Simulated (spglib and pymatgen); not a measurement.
Simulated powder pattern, Cu Kα, λ = 1.54184 Å (kinematic, ideal powder, no thermal factors, no anomalous dispersion; the 14 strongest lines at most, above 1 %, up to 2θ = 90°):

```
2θ (°)  I/Imax (%)
------  ----------
21.78           21
25.56          7.2
35.67          100
36.46           47
42.87          7.1
50.14          9.2
52.51           16
63.56           17
65.10           32
75.55           10
77.45          4.8
84.59          7.6
88.30          7.0
88.76          6.9
```

Problem. To which candidate does the pattern belong?
(A) Na2Te, Fm-3m (No. 225), a = b = c = 7.2660 Å, α = β = γ = 90.00°
(B) NaCd3, I4/mmm (No. 139), a = b = 4.9292 Å, c = 7.2782 Å, α = β = γ = 90.00°
(C) NaCl, Fm-3m (No. 225), a = b = c = 5.5881 Å, α = β = γ = 90.00°
(D) NaF, Fm-3m (No. 225), a = b = c = 4.5718 Å, α = β = γ = 90.00°

Solution. B, NaCd3, I4/mmm (No. 139), a = b = 4.9292 Å, c = 7.2782 Å, α = β = γ = 90.00°

Other candidates: Na2Te, DFT-relaxed, Materials Project mp-2784; NaCl, DFT-relaxed, Materials Project mp-22862; NaF, DFT-relaxed, Materials Project mp-682.

Coordinates from mp-1186127 of the Materials Project (computed, not measured). (spglib and pymatgen; tolerance 0.01 Å.)
